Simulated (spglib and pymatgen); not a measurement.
Dy$_{2}$Ga$_{5}$Cu$_{12}$: a form to analyse

```yaml
crystal:
  lattice:
    - [4.35664, 2.51531, 4.20130]
    - [-4.35664, 2.51531, 4.20130]
    - [0.00000, -5.03061, 4.20130]
  atoms:
    - { symbol: Dy, position: [0.65300, 0.65300, 0.65300] }
    - { symbol: Dy, position: [0.34700, 0.34700, 0.34700] }
    - { symbol: Ga, position: [0.00000, 0.50000, 0.00000] }
    - { symbol: Ga, position: [0.00000, 0.00000, 0.50000] }
    - { symbol: Ga, position: [0.50000, 0.00000, 0.00000] }
    - { symbol: Ga, position: [0.90006, 0.90006, 0.90006] }
    - { symbol: Ga, position: [0.09994, 0.09994, 0.09994] }
    - { symbol: Cu, position: [0.31185, 0.00000, 0.68815] }
    - { symbol: Cu, position: [0.68814, 0.00000, 0.31186] }
    - { symbol: Cu, position: [0.68815, 0.31185, 0.00000] }
    - { symbol: Cu, position: [0.31185, 0.68815, 0.00000] }
    - { symbol: Cu, position: [0.00000, 0.68814, 0.31186] }
    - { symbol: Cu, position: [0.00000, 0.31185, 0.68815] }
    - { symbol: Cu, position: [0.83562, 0.34766, 0.34765] }
    - { symbol: Cu, position: [0.16438, 0.65234, 0.65235] }
    - { symbol: Cu, position: [0.34765, 0.83562, 0.34765] }
    - { symbol: Cu, position: [0.65235, 0.16438, 0.65235] }
    - { symbol: Cu, position: [0.34765, 0.34765, 0.83562] }
    - { symbol: Cu, position: [0.65234, 0.65234, 0.16438] }
```

Problem. Compute the reciprocal basis b1, b2, b3 (a_i·b_j = 2π δ_ij).

Solution. rows in 1/Å:
```
 0.7211   0.4163   0.4985
-0.7211   0.4163   0.4985
 0.0000  -0.8327   0.4985
```

Zone volume 0.8980 Å⁻³.

Problem. Reduce the Γ-centred 4×4×4 Monkhorst–Pack mesh by symmetry and time reversal: how many points are left?

Solution. 13 of 64.

Problem. Which high-symmetry points and path would a band plot use?

Solution. This is not unique; one that fits is the path of Hinuma et al. (seekpath, lattice type hR1): Γ–T, T–H_2, H_0–L, L–Γ, Γ–S_0, S_2–F, F–Γ.

```json
[
 {"point": "Γ", "k1": "0.0000", "k2": "0.0000", "k3": "0.0000"},
 {"point": "T", "k1": "0.5000", "k2": "0.5000", "k3": "0.5000"},
 {"point": "H_2", "k1": "0.5944", "k2": "0.4056", "k3": "0.5000"},
 {"point": "H_0", "k1": "0.5000", "k2": "-0.4056", "k3": "0.4056"},
 {"point": "L", "k1": "0.5000", "k2": "0.0000", "k3": "0.0000"},
 {"point": "S_0", "k1": "0.4528", "k2": "-0.4528", "k3": "0.0000"},
 {"point": "S_2", "k1": "0.5472", "k2": "0.0000", "k3": "0.4528"},
 {"point": "F", "k1": "0.5000", "k2": "0.0000", "k3": "0.5000"}
]
```

Coordinates from mp-1189362 of the Materials Project (computed, not measured). (spglib and pymatgen; tolerance 0.01 Å.)
